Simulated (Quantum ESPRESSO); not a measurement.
How field gradients follow strain in K$_{2}$AlTlF$_{6}$ (Fm-3m)

```
AlK2TlF6
1.0
    0.00000     4.47618     4.47618
    4.47618     0.00000     4.47618
    4.47618     4.47618     0.00000
K Al Tl F
2 1 1 6
Direct
  0.75000   0.75000   0.75000
  0.25000   0.25000   0.25000
  0.00000   0.00000   0.00000
  0.50000   0.50000   0.50000
  0.79483   0.20517   0.20517
  0.20517   0.79483   0.79483
  0.20517   0.79483   0.20517
  0.79483   0.20517   0.79483
  0.20517   0.20517   0.79483
  0.79483   0.79483   0.20517
```
The cell was made here from a computed Materials Project entry: atoms relaxed in the unchanged cell (PBE without dispersion, pw.x of a modified build of Quantum ESPRESSO, symmetry kept). The parent is K2AlTlF6 in Fm-3m; whether this form has been observed was not checked. Stability against distortions was not tested.

The last row's change in full: strained by +2 % along the cube axis and by -1 % across it, atoms relaxed (PBE, pw.x of Quantum ESPRESSO); the other rows go along the same path.

Method: field gradients by PBE PAW (JTH datasets; density from pw.x of Quantum ESPRESSO, gradients reconstructed from it by a script), 22.5 Ha, k-mesh 5×5×5 through Γ. Values are those of the named site's first atom. Cores are frozen. Against all-electron runs on small test molecules, this scheme's |Vzz| missed by +10 % on K, −7 % on Al, −6 to +4 % (−29 % in KF) on F. Tl had no test against all-electron runs. Spin–orbit coupling is left out, a limit on Tl.

Unchanged cell: Vzz Al (a.u.) = 0.000, Vzz Tl (a.u.) = 0.000.

Task: How do these values move along the path (axial strain (%): -2, +2)?

Result: 
```json
[
 {"axial strain (%)": "-2", "Vzz Al (a.u.)": "-0.050", "Vzz Tl (a.u.)": "-0.434"},
 {"axial strain (%)": "0", "Vzz Al (a.u.)": "0.000", "Vzz Tl (a.u.)": "0.000"},
 {"axial strain (%)": "+2", "Vzz Al (a.u.)": "0.045", "Vzz Tl (a.u.)": "0.401"}
]
```

As single numbers, gradients under 0.02 a.u. lie near what cutoff and mesh leave (some 0.003 a.u. in our sweeps); these rows share cutoff and mesh counts, so their differences are steadier.
